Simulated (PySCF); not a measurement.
isopropyl alcohol (C$_{3}$H$_{8}$O), singlet, at a GFN2-xTB geometry; DF-SVWN5/pc-1 in PySCF.

Input for PySCF:
```python
from pyscf import gto, scf, dft

mol = gto.Mole()
mol.atom = '''
    O     0.015657    1.369644   -0.141213
    C    -0.004152    0.048437    0.366666
    H     0.870159    1.767296    0.056294
    H     0.007984    0.084498    1.470361
    C    -1.308979   -0.589958   -0.095241
    C     1.206969   -0.750394   -0.114912
    H    -1.324881   -0.645023   -1.180414
    H     1.222413   -0.777630   -1.202245
    H    -2.148089    0.017951    0.230681
    H     2.132549   -0.295109    0.235339
    H    -1.407905   -1.589400    0.318428
    H     1.159493   -1.768245    0.262181
'''
mol.basis = 'pc-1'
mol.charge = 0
mol.spin = 0
mol.verbose = 4
mol.build()

mf = dft.RKS(mol)
mf.xc = 'lda,vwn'
mf = mf.density_fit(auxbasis='def2-universal-jkfit')
mf.kernel()
```

What the program printed (banner, timings and long lists left out):

```
PySCF version 2.14.0

[INPUT] verbose = 4
[INPUT] num. atoms = 12
[INPUT] num. electrons = 34
[INPUT] charge = 0
[INPUT] spin (= nelec alpha-beta = 2S) = 0
[INPUT] symmetry False subgroup None
[INPUT] Mole.unit = angstrom
[INPUT] Symbol           X                Y                Z      unit          X                Y                Z       unit  Magmom
[INPUT]  1 O      0.015657000000   1.369644000000  -0.141213000000 AA    0.029587441932   2.588252048154  -0.266853895228 Bohr   0.0
[INPUT]  2 C     -0.004152000000   0.048437000000   0.366666000000 AA   -0.007846142869   0.091532664296   0.692898319190 Bohr   0.0
[INPUT]  3 H      0.870159000000   1.767296000000   0.056294000000 AA    1.644362194825   3.339705421039   0.106380242456 Bohr   0.0
[INPUT]  4 H      0.007984000000   0.084498000000   1.470361000000 AA    0.015087573379   0.159678078073   2.778579594242 Bohr   0.0
[INPUT]  5 C     -1.308979000000  -0.589958000000  -0.095241000000 AA   -2.473611812807  -1.114859044996  -0.179979405830 Bohr   0.0
[INPUT]  6 C      1.206969000000  -0.750394000000  -0.114912000000 AA    2.280840850840  -1.418039145517  -0.217152208426 Bohr   0.0
[INPUT]  7 H     -1.324881000000  -0.645023000000  -1.180414000000 AA   -2.503662237640  -1.218916814045  -2.230659173602 Bohr   0.0
[INPUT]  8 H      1.222413000000  -0.777630000000  -1.202245000000 AA    2.310025781108  -1.469507726246  -2.271913784628 Bohr   0.0
[INPUT]  9 H     -2.148089000000   0.017951000000   0.230681000000 AA   -4.059299901191   0.033922473662   0.435923912141 Bohr   0.0
[INPUT] 10 H      2.132549000000  -0.295109000000   0.235339000000 AA    4.029933557215  -0.557675186894   0.444726256429 Bohr   0.0
[INPUT] 11 H     -1.407905000000  -1.589400000000   0.318428000000 AA   -2.660554859406  -3.003530702384   0.601741710393 Bohr   0.0
[INPUT] 12 H      1.159493000000  -1.768245000000   0.262181000000 AA    2.191124213350  -3.341498771132   0.495450285065 Bohr   0.0

nuclear repulsion = 135.119781912805
number of shells = 28
number of NR pGTOs = 152
number of NR cGTOs = 96
basis = pc-1
ecp = {}

******** <class 'pyscf.df.df_jk.DFRKS'> ********
method = DFRKS
initial guess = minao
damping factor = 0
level_shift factor = 0
DIIS = <class 'pyscf.scf.diis.CDIIS'>
diis_start_cycle = 1
diis_space = 8
diis_damp = 0
SCF conv_tol = 1e-09
SCF conv_tol_grad = None
SCF max_cycles = 50
direct_scf = False
XC library pyscf.dft.libxc version 7.1.2
    S. Lehtola, C. Steigemann, M. J. T. Oliveira, and M. A. L. Marques,  SoftwareX 7, 1–5 (2018)
XC functionals = lda,vwn
    P. A. M. Dirac,  Math. Proc. Cambridge Philos. Soc. 26, 376 (1930)
    F. Bloch,  Z. Phys. 57, 545 (1929)
    S. H. Vosko, L. Wilk, and M. Nusair,  Can. J. Phys. 58, 1200 (1980)
radial grids:
    Treutler-Ahlrichs [JCP 102, 346 (1995); DOI:10.1063/1.469408] (M4) radial grids

becke partition: Becke, JCP 88, 2547 (1988); DOI:10.1063/1.454033
pruning grids: <function nwchem_prune>
grids dens level: 3
symmetrized grids: False
atomic radii adjust function: <function treutler_atomic_radii_adjust>
small_rho_cutoff = 0
Set gradient conv threshold to 3.16228e-05
Initial guess from minao.
tot grids = 134904
init E= -192.738359592223
  HOMO = -0.341870007946481  LUMO = -0.0232692739282947  gap/eV = 8.66957
cycle= 1 E= -192.516388177895  delta_E= 0.222  |g|= 0.757  |ddm|= 3.05
  HOMO = -0.067709582645413  LUMO = 0.0487021535891725  gap/eV = 3.16772
cycle= 2 E= -192.241983978913  delta_E= 0.274  |g|= 1.38  |ddm|= 2.26
  HOMO = -0.233608680319928  LUMO = 0.0106064206997334  gap/eV = 6.64543
cycle= 3 E= -192.639076060651  delta_E= -0.397  |g|= 0.151  |ddm|= 1.68
  HOMO = -0.223292701791089  LUMO = 0.0101559436186047  gap/eV = 6.35246
cycle= 4 E= -192.643475148894  delta_E= -0.0044  |g|= 0.0514  |ddm|= 0.176
  HOMO = -0.222866467478845  LUMO = 0.0112154760705012  gap/eV = 6.36969
cycle= 5 E= -192.644065425128  delta_E= -0.00059  |g|= 0.00824  |ddm|= 0.0479
  HOMO = -0.223363925869114  LUMO = 0.010882079760778  gap/eV = 6.37416
cycle= 6 E= -192.644078732664  delta_E= -1.33e-05  |g|= 0.00344  |ddm|= 0.0111
  HOMO = -0.223221694837197  LUMO = 0.0109077891147336  gap/eV = 6.37099
cycle= 7 E= -192.644081376968  delta_E= -2.64e-06  |g|= 0.000718  |ddm|= 0.00324
  HOMO = -0.223298681102751  LUMO = 0.0108775564195454  gap/eV = 6.37226
cycle= 8 E= -192.64408150178  delta_E= -1.25e-07  |g|= 0.000134  |ddm|= 0.000871
  HOMO = -0.223310601501713  LUMO = 0.0108728538408434  gap/eV = 6.37246
cycle= 9 E= -192.644081506582  delta_E= -4.8e-09  |g|= 1.63e-05  |ddm|= 0.000206
  HOMO = -0.223311604361681  LUMO = 0.0108720491558594  gap/eV = 6.37246
cycle= 10 E= -192.644081506628  delta_E= -4.58e-11  |g|= 9.92e-06  |ddm|= 2.38e-05
  HOMO = -0.223311967703789  LUMO = 0.0108718794390059  gap/eV = 6.37247
Extra cycle  E= -192.64408150659  delta_E= 3.77e-11  |g|= 1.58e-05  |ddm|= 2.19e-05
converged SCF energy = -192.64408150659
```
